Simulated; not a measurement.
# A thicker film of PbZrO3 (001), ZrO2 faces from two thinner ones

In a field along its normal an insulating film takes a dipole p. Written as a length, p/(ε₀AE), it should grow by 1 − 1/ε for each ångström added.

**Method.** Plane waves with PAW datasets (the program's set soft_2), PBE; perovskite films relaxed at a bulk in-plane lattice constant near the measured one, then held in weak fields of both signs with a dipole correction (A is the cell's area, E the outer field).

| run | distance between the outer atoms (Å) | p/(ε₀AE) (Å) |
| --- | --- | --- |
| 2 units | 8.312 | 9.250 |
| 3 units | 12.530 | 12.815 |
| 5 units | 20.944 | ? |

**Question.** What value belongs in the row marked “?”, and how far can the other rows tell?

Two rows fix a line: slope = (12.815 − 9.250) / (12.530 − 8.312) = 0.8452, intercept 2.2247. That slope means ε = 1/(1 − 0.8452) = 6.46. At 20.944 it gives 0.8452 × 20.944 + 2.2247 = 19.927 Å, beyond the rows fitted. Rounding of the rows alone allows about ±0.005 Å there; two rows can't show whether the line holds.

The run itself gives 19.970 Å: a miss of +0.043 Å, or 0.2 % of the value. The length is met to within 1 %, though ε is more sensitive than the length: the two thickest films give ε = 6.68.

**Limits.** This is the electronic response alone. A unit is one step of the cut along the normal (a plane, a pair of planes or a cell), and the layers relax along it, away from their bulk spacing where the functional's lattice constant differs from the one held.

Measured cost of this study's runs, whether or not they are used above, all on 4 threads of Arm Neoverse V2, shared host:

| run | level | formula | atoms | k-mesh | cutoff | runs | wall time |
| --- | --- | --- | --- | --- | --- | --- | --- |
| relaxation of atoms | PBE | Zr3Pb2O8 | 13 | 6×6×1 | 420 eV | 3 | 37 to 55 s each |
| SCF | PBE | Zr3Pb2O8 | 13 | 6×6×1 | 420 eV | 2 | 12 s each |
| relaxation of atoms | PBE | Zr4Pb3O11 | 18 | 6×6×1 | 420 eV | 1 | 2 min |
| SCF | PBE | Zr4Pb3O11 | 18 | 6×6×1 | 420 eV | 2 | 22 s each |
| relaxation of atoms and DOS | PBE | Zr6Pb5O17 | 28 | 6×6×1 | 420 eV | 1 | 4.9 min |
| SCF | PBE | Zr6Pb5O17 | 28 | 6×6×1 | 420 eV | 2 | 49 to 50 s each |
| relaxation of atoms | PBE | Zr6Pb5O17 | 28 | 6×6×1 | 420 eV | 2 | 3.1 to 3.4 min each |
| SCF and bands | PBE | ZrPbO3 | 5 | 8×8×8 | 420 eV | 1 | 2 s |
| align-bands (post-processing) | PBE | Zr6Pb5O17 | 28 | – | – | 2 | 0.06 to 0.07 s each |
| SCF | HSE06 | ZrPbO3 | 5 | 6×6×6 | 420 eV | 1 | 15 s |
